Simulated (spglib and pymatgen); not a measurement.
Simulated powder pattern, Cu Kα1, λ = 1.54056 Å (kinematic, ideal powder, no thermal factors, no anomalous dispersion; the 14 strongest lines at most, above 1 %, up to 2θ = 90°):

```json
[
 {"2θ (°)": "24.61", "I/Imax (%)": "7.4"},
 {"2θ (°)": "30.02", "I/Imax (%)": "13"},
 {"2θ (°)": "31.65", "I/Imax (%)": "100"},
 {"2θ (°)": "31.84", "I/Imax (%)": "12"},
 {"2θ (°)": "36.10", "I/Imax (%)": "18"},
 {"2θ (°)": "39.58", "I/Imax (%)": "21"},
 {"2θ (°)": "39.77", "I/Imax (%)": "20"},
 {"2θ (°)": "50.14", "I/Imax (%)": "7.6"},
 {"2θ (°)": "50.46", "I/Imax (%)": "6.2"},
 {"2θ (°)": "54.63", "I/Imax (%)": "10"},
 {"2θ (°)": "57.36", "I/Imax (%)": "14"},
 {"2θ (°)": "65.82", "I/Imax (%)": "6.6"},
 {"2θ (°)": "66.87", "I/Imax (%)": "11"},
 {"2θ (°)": "67.14", "I/Imax (%)": "11"}
]
```

**Question.** Which structure gives this pattern?
A) Ni6SnSb, Pmm2 (No. 25), a = 4.2367 Å, b = 5.2744 Å, c = 4.4807 Å, α = β = γ = 90.00°
B) La2NiSn4, Amm2 (No. 38), a = 4.5291 Å, b = 4.5505 Å, c = 17.8473 Å, α = β = γ = 90.00°
C) Yb5(Ni2Sn5)2, P4/mbm (No. 127), a = b = 13.9330 Å, c = 4.5004 Å, α = β = γ = 90.00°
D) La3Si3Ni, Imm2 (No. 44), a = 4.0844 Å, b = 4.3876 Å, c = 18.2594 Å, α = β = γ = 90.00°

**Answer.** B, La2NiSn4, Amm2 (No. 38), a = 4.5291 Å, b = 4.5505 Å, c = 17.8473 Å, α = β = γ = 90.00°

Other candidates: La3Si3Ni, DFT-relaxed, Materials Project mp-1223188; Yb5(Ni2Sn5)2, DFT-relaxed, Materials Project mp-1198689; Ni6SnSb, DFT-relaxed, Materials Project mp-1219799.

Structure: Materials Project mp-1223308, relaxed with DFT. Analysis: spglib and pymatgen, 0.01 Å.
